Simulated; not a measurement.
Trial structure: [Ge(Me)4]+, multiplicity 4.

```xyz
17

C     -0.2152    -1.0666    -1.6811
Ge     0.0092    -0.0160     0.0154
C     -0.0338     1.9425    -0.4159
C     -1.4783    -0.4588     1.2837
C      1.7555    -0.3970     0.8218
H     -1.1602    -0.8583    -2.1248
H     -0.1720    -2.1462    -1.4396
H      0.5758    -0.8213    -2.3723
H      0.2698     2.5344     0.3920
H     -1.0954     2.2594    -0.6370
H      0.5347     2.2013    -1.2902
H     -2.4332    -0.2203     0.7951
H     -1.4592    -1.4697     1.5230
H     -1.3902     0.0934     2.1805
H      1.8461    -1.5085     1.0608
H      2.5612    -0.1765     0.1334
H      1.8853     0.1082     1.7550
```
Charge +1, spin multiplicity 4.

Q: Where does a relaxation with PBE/def2-TZVP, unrestricted take it?

A: After 77 energy evaluations the energy has fallen by 117.7 kcal/mol and it ends as a complex of C2H6Ge + CH3 + CH3 (closest contact Ge2···C3 2.7 Å, total charge +1). Against the intended bonding: No longer counted as bonds: Ge2–C3 (2.01 → 2.68 Å), Ge2–C4 (2.00 → 2.70 Å). The end point (C1): minimum of the loosely bound pieces.

Final geometry:
```xyz
17

C     -0.7502    -0.6459    -1.4812
Ge    -0.3805     0.3454     0.1960
C      0.7609     2.3141    -1.2180
C     -1.4275    -1.7254     1.5860
C      1.3408     0.1295     1.1613
H     -0.8807     0.0702    -2.3026
H     -1.6694    -1.2332    -1.3656
H      0.1107    -1.3031    -1.6725
H      1.2054     2.8100    -0.3546
H     -0.2083     2.6620    -1.5797
H      1.4119     1.7714    -1.9037
H     -2.4359    -1.5183     1.2248
H     -0.8914    -2.5839     1.1809
H     -1.1297    -1.3286     2.5572
H      1.3444    -0.8651     1.6287
H      2.1476     0.1943     0.4174
H      1.4521     0.9066     1.9256
```

At this level the state lies 79.2 kcal/mol above the end found at multiplicity 2. At the end point <S²> = 3.76. Which piece holds the charge and spin is not read from the run. Distances between the pieces and their soft modes are only loosely converged. Bonds are judged by distance (1.2 times the sum of covalent radii, 1.32 for bridging hydrogen, 1.5 where pieces are held stiffly; atoms across a flat four-ring of two O, N, S or halogen bridges, and doubly bridged s-block atoms, are not joined).
